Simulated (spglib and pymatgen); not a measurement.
Simulated powder pattern, Co Kα, λ = 1.79026 Å (kinematic, ideal powder, no thermal factors, no anomalous dispersion; the 14 strongest lines at most, above 1 %, up to 2θ = 90°):

| 2θ (°) | I/Imax (%) |
|---|---|
| 29.25 | 18 |
| 41.84 | 100 |
| 51.87 | 5.6 |
| 60.66 | 17 |
| 68.75 | 7.6 |
| 76.41 | 36 |

Question: To which candidate does the pattern belong?
A) DyZn3, Pnma (No. 62), a = 6.6112 Å, b = 4.3395 Å, c = 9.9821 Å, α = β = γ = 90.00°
B) DyZn5, P6/mmm (No. 191), a = b = 5.2287 Å, c = 4.1760 Å, α = β = 90.00°, γ = 120.00°
C) DyZn, Pm-3m (No. 221), a = b = c = 3.5450 Å, α = β = γ = 90.00°
D) ZnS, P3m1 (No. 156), a = b = 3.8063 Å, c = 24.9110 Å, α = β = 90.00°, γ = 120.00°

Answer: C, DyZn, Pm-3m (No. 221), a = b = c = 3.5450 Å, α = β = γ = 90.00°

Other candidates: DyZn5, DFT-relaxed, Materials Project mp-30627; DyZn3, DFT-relaxed, Materials Project mp-30626; ZnS, DFT-relaxed, Materials Project mp-556005.

Structure: Materials Project mp-2303, relaxed with DFT. By spglib and pymatgen, symprec 0.01 Å.
